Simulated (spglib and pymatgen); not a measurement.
Total pair distribution g(r) of the ideal crystal, all pairs weighted alike, broadened by a Gaussian of σ = 0.08 Å:

| r (Å) | g(r) |
|---|---|
| 2.6 | 0.00 |
| 2.7 | 0.02 |
| 2.8 | 0.49 |
| 2.9 | 2.65 |
| 3.0 | 3.75 |
| 3.1 | 1.75 |
| 3.2 | 0.81 |
| 3.3 | 0.24 |
| 3.4 | 0.12 |
| 3.5 | 0.70 |
| 3.6 | 1.78 |
| 3.7 | 2.13 |
| 3.8 | 2.83 |
| 3.9 | 3.55 |
| 4.0 | 2.70 |
| 4.1 | 1.22 |
| 4.2 | 0.54 |
| 4.3 | 0.23 |
| 4.4 | 0.20 |
| 4.5 | 0.37 |
| 4.6 | 0.34 |
| 4.7 | 0.63 |
| 4.8 | 0.42 |
| 4.9 | 0.06 |
| 5.0 | 0.02 |
| 5.1 | 0.17 |
| 5.2 | 0.26 |
| 5.3 | 0.13 |
| 5.4 | 0.51 |
| 5.5 | 1.78 |
| 5.6 | 2.44 |
| 5.7 | 1.62 |
| 5.8 | 1.05 |
| 5.9 | 0.71 |
| 6.0 | 0.66 |

Question: Which structure gives this pair distribution?
A) La2Zn17, R-3m, hexagonal axes (No. 166), a = b = 9.0296 Å, c = 13.1611 Å, α = β = 90.00°, γ = 120.00°
B) La7Pt3, P6₃mc (No. 186), a = b = 10.3427 Å, c = 6.6220 Å, α = β = 90.00°, γ = 120.00°
C) Ge3Pt2, Pnma (No. 62), a = 16.3836 Å, b = 3.4687 Å, c = 6.2048 Å, α = β = γ = 90.00°
D) Ga7Pt3, Im-3m (No. 229), a = b = c = 8.7984 Å, α = β = γ = 90.00°

Answer: B, La7Pt3, P6₃mc (No. 186), a = b = 10.3427 Å, c = 6.6220 Å, α = β = 90.00°, γ = 120.00°

Other candidates: Ge3Pt2, DFT-relaxed, Materials Project mp-542587; Ga7Pt3, DFT-relaxed, Materials Project mp-1188512; La2Zn17, DFT-relaxed, Materials Project mp-30709.

Coordinates from mp-1189501 of the Materials Project (computed, not measured). (spglib and pymatgen; tolerance 0.01 Å.)
